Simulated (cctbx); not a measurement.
**Interatomic vectors of Tm2Sc2ZnSeS6**

Space group Cm (no. 8), a = 12.4220 Å, b = 3.7860 Å, c = 11.6050 Å, α = 90.00°, β = 104.70°, γ = 90.00°, content Tm4 Se2 Zn2 Sc4 S12.

The data are simulated with cctbx, not measured: Mo Kα, λ = 0.71073 Å, to d = 0.77 Å, 95 % of the full sphere, strongest reflection 40000 counts, noise from counting, a 2 % proportional error and a noise floor of 15 counts (s.d.); no absorption.

Patterson synthesis, origin scaled to 1000:

```text
Patterson group C 1 2/m 1
      u       v       w   height  length (A)
  0.000   0.000   0.000   1000.0     0.00
  0.081   0.500   0.370    431.0     4.56
  0.195   0.000   0.772    192.2     4.01
  0.224   0.000   0.518    180.5     6.85
  0.145   0.500   0.150    172.7     2.88
  0.149   0.000   0.210    159.3     2.66
  0.226   0.000   0.857    158.8     3.60
  0.126   0.500   0.931    157.1     2.71
  0.192   0.500   0.809    125.9     4.11
  0.050   0.500   0.624    113.7     4.93
  0.159   0.500   0.031    111.5     2.70
  0.111   0.000   0.433    105.1     4.86
  0.032   0.000   0.751     96.9     3.01
  0.054   0.000   0.563     83.9     5.28
```

Q: Assign the vectors.

A peak at u stands for all pairs with xi − xj = u, with weight Σ ZiZj against Σ Z² = 27992 at the origin. Peak heights follow these weights only roughly, since form factors, motion and series ripples differ, all vectors within 0.55 Å of a peak are counted as merged into it though the farther ones add only part of their weight, and F(000) is left out, which lowers the whole map:

| u | v | w | shortest length (Å) | height | 1000 ΣZiZj/ΣZ² | pairs in the cell |
| --- | --- | --- | --- | --- | --- | --- |
| 0.081 | 0.500 | 0.370 | 4.57 | 431 | 489 | 2 × Tm–Tm, 2 × Tm–Sc, 2 × Zn–Sc |
| 0.195 | 0.000 | 0.772 | 4.02 | 192 | 251 | 2 × Tm–Zn, 2 × Tm–Sc |
| 0.224 | 0.000 | 0.518 | 5.95 | 180 | 202 | 2 × Tm–Se, 2 × Zn–S |
| 0.145 | 0.500 | 0.150 | 2.88 | 173 | 192 | 2 × Tm–Se, 2 × Sc–S |
| 0.149 | 0.000 | 0.210 | 2.66 | 159 | 226 | 4 × Tm–S, 4 × Zn–S |
| 0.226 | 0.000 | 0.857 | 3.61 | 159 | 221 | 2 × Tm–Zn, 8 × S–S |
| 0.126 | 0.500 | 0.931 | 2.70 | 157 | 226 | 4 × Tm–S, 4 × Zn–S |
| 0.192 | 0.500 | 0.809 | 3.90 | 126 | 192 | 2 × Tm–Sc, 2 × Se–S, 2 × Sc–Sc, 2 × S–S |
| 0.050 | 0.500 | 0.624 | 4.94 | 114 | 152 | 2 × Tm–S, 2 × Se–Zn |
| 0.159 | 0.500 | 0.031 | 2.69 | 112 | 178 | 2 × Tm–S, 2 × Se–Sc, 4 × Sc–S |

The table stops at ten peaks or at a height of 45, below which ripples compete. In the model behind the data Tm, the heaviest element, has 2 independent sites: (0.1121, 0, 0.4321) and (0.1906, 1/2, 0.7997), up to an allowed shift of origin; the Tm–Tm vectors are differences of these positions and their symmetry mates. The whole model:

```csv
atom,mult.,x,y,z,Ueq (Å²)
Tm1,2,0.1121,0,0.4321,0.0109
Tm2,2,0.1906,1/2,0.7997,0.0090
Se1,2,0.3361,0,0.9501,0.0134
Zn1,2,0.3851,1/2,0.5757,0.0206
Sc1,2,0.0029,0,0.9939,0.0128
Sc2,2,0.3015,0,0.1958,0.0342
S1,2,0.4890,0,0.5017,0.0291
S2,2,0.4634,1/2,0.2217,0.0297
S3,2,0.0319,0,0.7788,0.0154
S4,2,0.1601,1/2,0.0575,0.0155
S5,2,0.2621,0,0.6432,0.0140
S6,2,0.2428,1/2,0.3620,0.0119
```

This is a model crystal, built by substitution and not relaxed, with assumed displacement parameters.

Run time: 0.21 s on 1 thread of Arm Neoverse V2, shared host (cctbx, Patterson map, Tm2Sc2ZnSeS6).

[Logs are printed without paths, hosts, clocks, repeated set-up lines and the standing remarks that a program may print on its own settings, such as how far it seeks lower states.]
